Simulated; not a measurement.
Unnamed-code run on a (111) slab of ZrO2 (cut from a parent of space group no. 225; 9 atoms in the cell): self-consistent single point.

Computed with PBE, PAW files (plane waves; the unnamed code).

```xyz
9
Lattice="3.6172 0.0000 0.0000 1.8086 3.1326 0.0000 0.0000 0.0000 21.3835" Properties=species:S:1:pos:R:3 pbc="T T T"
O      1.8086     1.0442     7.0000
O      0.0000     0.0000     8.4767
O      3.6172     2.0884     9.9534
O      1.8086     1.0442    11.4301
O      0.0000     0.0000    12.9068
O      3.6172     2.0884    14.3835
Zr     3.6172     2.0884     7.7383
Zr     0.0000     0.0000    10.6917
Zr     1.8086     1.0442    13.6451
```

Reference input (self-consistent single point, DFT, PBE, plane waves, PAW files): basis.ecutwfc = 30.9 Ry; kpoints.mp_grid.grid = 7 7 1; hamiltonian.xc = pbe; hamiltonian.pseudopotentials = {kind: paw} (the program's default PAW files); scf.occupations.method = fermi_dirac; scf.occupations.width = 0.0007 Ry. This run's input differs from it in these lines:

Input for the unnamed code:
```diff
@@ -16,3 +16,3 @@
 basis:
-  ecutwfc: 30.9 Ry
+  ecutwfc: 37.1 Ry
 kpoints:
```

Output (repeated stretches shortened):

```
SCF iter   1: F=—  HF=-15984.254143 eV  |F-HF|=—  |Δ(HF+E_count)|=         —  Δρ=1.36e-1  dr2=5.02e1  ethr=3.10e-3  ⟨swp⟩=8.4  Hψ=1688  notcnv=0
all-band conjugate gradients solve this SCF's bands
preconditioner: auto → Resta (q_TF=auto, 2.229 Å⁻¹)
SCF iter   2: F=—  HF=-15971.951746 eV  |F-HF|=—  |Δ(HF+E_count)|=    1.23e1  Δρ=7.62e-2  dr2=7.68e0  ethr=3.10e-3  ⟨swp⟩=4.4  Hψ=1074  notcnv=0  defer=12
   [... lines left out ...]
SCF iter   9: F=—  HF=-15970.330444 eV  |F-HF|=—  |Δ(HF+E_count)|=   3.01e-4  Δρ=2.46e-4  dr2=1.42e-4  ethr=9.13e-8  ⟨swp⟩=3.5  Hψ=821  notcnv=0  defer=8
SCF iter  10: F=—  HF=-15970.330413 eV  |F-HF|=—  |Δ(HF+E_count)|=   3.10e-5  Δρ=3.30e-5  dr2=2.32e-6  ethr=9.13e-8  ⟨swp⟩=2.0  Hψ=543  notcnv=0  defer=8
SCF iter  11: F=—  HF=-15970.330413 eV  |F-HF|=—  |Δ(HF+E_count)|=   5.86e-7  Δρ=8.63e-6  dr2=1.01e-7  ethr=3.23e-9  ⟨swp⟩=2.0  Hψ=613  notcnv=0  defer=8
SCF iter  12: F=-15970.330413 eV  HF=-15970.330413 eV  |F-HF|=2.07e-9  |Δ(HF+E_count)|=   1.27e-7  Δρ=2.70e-6  dr2=1.48e-8  ethr=1.39e-10  ⟨swp⟩=18.9  Hψ=1966  notcnv=0
SCF 1 converged in 12 iterations: F = -15970.330413 eV  dr2 = 1.48e-8
Free energy (F): -15970.330413 eV
Internal energy: -15970.330413 eV  (E = F + TS)
E sigma→0 (E₀):  -15970.330413 eV
Fermi energy:    2.858157 eV
--- Forces (eV/Å), atoms counted from 1 ---
  atom   1  O     -0.00000000    -0.00000000    -0.55916507
  atom   2  O     -0.00000000     0.00000000     0.30780101
  atom   3  O      0.00000000    -0.00000000    -0.39580452
  atom   4  O     -0.00000000     0.00000000     0.39580452
  atom   5  O      0.00000000    -0.00000000    -0.30780101
  atom   6  O      0.00000000     0.00000000     0.55916507
  atom   7  Zr    -0.00000000     0.00000000     0.85608863
  atom   8  Zr     0.00000000     0.00000000     0.00000000
  atom   9  Zr     0.00000000    -0.00000000    -0.85608863
--- Stress (GPa, compression-positive) ---
       -4.753464      -0.000000      -0.000000
       -0.000000      -4.753464      -0.000000
       -0.000000      -0.000000      -1.128873
  P = ⅓ Tr σ = -3.5453 GPa (-35.453 kbar)
  The stress holds the Pulay correction. Without it, at fixed plane waves, as pw.x and ABINIT print it: P = -3.5504 GPa
```

The run converged in 12 iterations. Against the reference run the free energy falls by 1.9 meV/atom, the largest force stays at 0.856 eV/Å and the gap on the mesh stays at 3.621 eV.

The starting cell has typed, rounded lattice constants, without a prior relaxation at this level. The slab is cut from that crystal, and its faces are unrelaxed. Its lattice was rescaled by up to half a per cent. Spin polarisation is off, though cut faces can carry moments; a gap of a slab can lie between surface states.
